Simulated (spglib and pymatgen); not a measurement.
An unreduced description of a crystal follows.

```yaml
crystal:
  lattice:
    - [0.00000, 4.40750, 0.00000]
    - [0.00000, 4.40750, 7.54914]
    - [21.84516, 0.00000, -7.54914]
  atoms:
    - { symbol: Nd, position: [0.50603, 0.18229, 0.94213] }
    - { symbol: Nd, position: [0.68283, 0.50549, 0.77403] }
    - { symbol: Nd, position: [0.34743, 0.84089, 0.10753] }
    - { symbol: Nd, position: [0.01003, 0.17829, 0.43813] }
    - { symbol: Nd, position: [0.85063, 0.83769, 0.60623] }
    - { symbol: Nd, position: [0.43523, 0.75309, 0.93813] }
    - { symbol: Nd, position: [0.25843, 0.42989, 0.10623] }
    - { symbol: Nd, position: [0.93123, 0.75709, 0.44213] }
    - { symbol: Nd, position: [0.18223, 0.50609, 0.27273] }
    - { symbol: Nd, position: [0.59383, 0.09449, 0.77273] }
    - { symbol: Nd, position: [0.75903, 0.42929, 0.60753] }
    - { symbol: Nd, position: [0.09063, 0.09769, 0.27403] }
    - { symbol: Pd, position: [0.53933, 0.64899, 0.20323] }
    - { symbol: Pd, position: [0.57473, 0.61359, 0.50433] }
    - { symbol: Pd, position: [0.54693, 0.14139, 0.53443] }
    - { symbol: Pd, position: [0.70573, 0.98259, 0.03443] }
    - { symbol: Pd, position: [0.73813, 0.45019, 0.00433] }
    - { symbol: Pd, position: [0.39433, 0.79399, 0.34583] }
    - { symbol: Pd, position: [0.37573, 0.81259, 0.70323] }
    - { symbol: Pd, position: [0.56553, 0.12279, 0.17703] }
    - { symbol: Pd, position: [0.20313, 0.48519, 0.87593] }
    - { symbol: Pd, position: [0.36653, 0.32179, 0.37593] }
    - { symbol: Pd, position: [0.40193, 0.28639, 0.67703] }
    - { symbol: Pd, position: [0.23553, 0.95279, 0.84583] }
    - { symbol: Si, position: [0.03363, 0.65469, 0.71293] }
    - { symbol: Si, position: [0.69923, 0.48909, 0.36903] }
    - { symbol: Si, position: [0.19993, 0.98839, 0.54653] }
    - { symbol: Si, position: [0.91273, 0.77559, 0.83373] }
    - { symbol: Si, position: [0.86203, 0.82629, 0.21293] }
    - { symbol: Si, position: [0.90763, 0.28069, 0.16733] }
    - { symbol: Si, position: [0.74133, 0.94699, 0.33373] }
    - { symbol: Si, position: [0.07923, 0.10909, 0.66733] }
    - { symbol: Si, position: [0.24203, 0.44629, 0.51123] }
    - { symbol: Si, position: [0.05703, 0.63129, 0.01123] }
    - { symbol: Si, position: [0.02853, 0.15979, 0.04653] }
    - { symbol: Si, position: [0.88423, 0.30409, 0.86903] }
```

What is the symmetry of this crystal? Give space group, standard cell and sites.

Orthorhombic, point group mmm, Pearson symbol oP36; the primitive cell holds 36 atoms. Sites, in one of the equivalent choices of origin:

Space group Pnma (No. 62); a = 21.845 Å, b = 4.407 Å, c = 7.549 Å, α = 90.00°, β = 90.00°, γ = 90.00°

```csv
atom,site,symmetry,x,y,z
Nd,4c,.m.,0.1674,0.7500,0.2058
Nd,4c,.m.,0.1661,0.2500,0.7961
Nd,4c,.m.,0.0020,0.2500,0.7126
Si,4c,.m.,0.0711,0.2500,0.0925
Si,4c,.m.,0.2728,0.2500,0.0858
Si,4c,.m.,0.3936,0.2500,0.0857
Pd,4c,.m.,0.2369,0.2500,0.4182
Pd,4c,.m.,0.4358,0.2500,0.4183
Pd,4c,.m.,0.0943,0.2500,0.4206
```

Coordinates from mp-1210017 of the Materials Project (computed, not measured). By spglib and pymatgen, symprec 0.01 Å.
